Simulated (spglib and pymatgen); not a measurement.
Space group Fd-3m, origin choice 1 (No. 227); a = 7.913 Å, b = 7.913 Å, c = 7.913 Å, α = 90.00°, β = 90.00°, γ = 90.00°

| atom | site | symmetry | x | y | z |
|---|---|---|---|---|---|
| Na | 8a | -43m | 0.0000 | 0.0000 | 0.0000 |
| Ag | 16d | .-3m | 0.6250 | 0.6250 | 0.6250 |

In the conventional cell, repeated periodically, the Na atom at (0.0000, 0.0000, 0.0000) of the first cell is removed; no atom relaxes.

Q: Which space group has the crystal after this change?

A: Cubic, point group -43m (order 24, from 48), Pearson symbol cP23. Sites in one of the equivalent settings:

Space group P-43m (No. 215); a = b = c = 7.9126 Å, α = β = γ = 90.00°

| atom | site | symmetry | x | y | z |
|---|---|---|---|---|---|
| Na | 4e | .3m | 0.2500 | 0.2500 | 0.2500 |
| Na | 3c | -42.m | 0.0000 | 0.5000 | 0.5000 |
| Ag | 4e | .3m | 0.6250 | 0.6250 | 0.6250 |
| Ag | 12i | ..m | 0.1250 | 0.1250 | 0.6250 |

Structure: Materials Project mp-30352, relaxed with DFT. Worked out with spglib and pymatgen to 0.01 Å.
